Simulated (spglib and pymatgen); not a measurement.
YbMnO3 structure problem

Space group Pnma (No. 62); a = 5.370 Å, b = 7.470 Å, c = 5.244 Å, α = β = γ = 90.00°

| atom | site | symmetry | x | y | z |
|---|---|---|---|---|---|
| Yb | 4c | .m. | 0.0545 | 0.2500 | 0.9871 |
| Mn | 4b | -1 | 0.0000 | 0.0000 | 0.5000 |
| O | 8d | 1 | 0.2049 | 0.5434 | 0.2026 |
| O | 4c | .m. | 0.4801 | 0.2500 | 0.0841 |

### Question
List the strongest reflections for Cu Kα radiation (λ = 1.54184 Å).

### Answer
Simulated powder pattern, Cu Kα, λ = 1.54184 Å (kinematic, ideal powder, no thermal factors, no anomalous dispersion; the 30 strongest lines at most, above 1 %, up to 2θ = 90°):

| 2θ (°) | d (Å) | I/Imax (%) | hkl |
|---|---|---|---|
| 23.72 | 3.752 | 25 | (101) |
| 23.82 | 3.735 | 15 | (020) |
| 26.59 | 3.353 | 15 | (111) |
| 33.37 | 2.685 | 20 | (200) |
| 33.87 | 2.647 | 100 | (121) |
| 34.20 | 2.622 | 26 | (002) |
| 35.53 | 2.527 | 11 | (210) |
| 41.42 | 2.180 | 9.8 | (220) |
| 42.11 | 2.146 | 15 | (022) |
| 43.63 | 2.075 | 5.4 | (131) |
| 48.53 | 1.876 | 21 | (202) |
| 48.77 | 1.867 | 15 | (040) |
| 49.96 | 1.826 | 5.8 | (230) |
| 50.14 | 1.819 | 10 | (212) |
| 54.92 | 1.672 | 6.3 | (141) |
| 55.63 | 1.652 | 14 | (311) |
| 59.96 | 1.543 | 8.9 | (321) |
| 60.38 | 1.533 | 8.4 | (240) |
| 60.91 | 1.521 | 11 | (042) |
| 61.02 | 1.519 | 21 | (123) |
| 61.93 | 1.498 | 4.3 | (232) |
| 66.79 | 1.401 | 7.8 | (331) |
| 71.25 | 1.323 | 11 | (242) |
| 71.39 | 1.321 | 4.2 | (410) |
| 72.04 | 1.311 | 3.3 | (004) |
| 77.37 | 1.233 | 4.6 | (313) |
| 81.45 | 1.182 | 8.4 | (161) |
| 81.59 | 1.180 | 5.3 | (412) |
| 86.95 | 1.120 | 4.3 | (351) |
| 87.23 | 1.118 | 4.1 | (333) |

Structure: Materials Project mp-22518, relaxed with DFT. By spglib and pymatgen, symprec 0.01 Å.
